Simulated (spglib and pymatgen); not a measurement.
# CsNO3 in Pmmn

```cif
data_Cs2N2O6
_chemical_formula_sum 'Cs2 N2 O6'
_space_group_name_H-M_alt 'Pmmn :1'
_space_group_IT_number 59
_space_group_name_Hall 'P 2 2ab -1ab'
_cell_length_a 5.55044
_cell_length_b 6.15494
_cell_length_c 5.07935
_cell_angle_alpha 90.000
_cell_angle_beta 90.000
_cell_angle_gamma 90.000
loop_
_space_group_symop_operation_xyz
  'x, y, z'
  '-x, -y, z'
  'x+1/2, -y+1/2, -z'
  '-x+1/2, y+1/2, -z'
  '-x+1/2, -y+1/2, -z'
  'x+1/2, y+1/2, -z'
  '-x, y, z'
  'x, -y, z'
loop_
_atom_site_label
_atom_site_type_symbol
_atom_site_symmetry_multiplicity
_atom_site_Wyckoff_symbol
_atom_site_fract_x
_atom_site_fract_y
_atom_site_fract_z
_atom_site_occupancy
Cs1 Cs 2 b 0.00000 0.50000 0.40170 1
N1 N 2 a 0.00000 0.00000 0.00596 1
O1 O 4 e 0.50000 0.32251 0.11832 1
O2 O 2 a 0.00000 0.00000 0.25469 1
```

Q: Do the factor-group analysis of the Γ-point phonons.

A: Point group mmm, 10 atoms in the primitive cell, 30 modes. Γ = 5Ag + B1g + 4B2g + 5B3g + Au + 5B1u + 5B2u + 4B3u. Acoustic: B1u + B2u + B3u. IR active: 4B1u + 4B2u + 3B3u. Raman active: 5Ag + B1g + 4B2g + 5B3g. Silent: Au. (Labels as in phonopy's character tables, standard setting.)

Structure: Materials Project mp-22628, relaxed with DFT. Analysis: spglib and pymatgen, 0.01 Å.
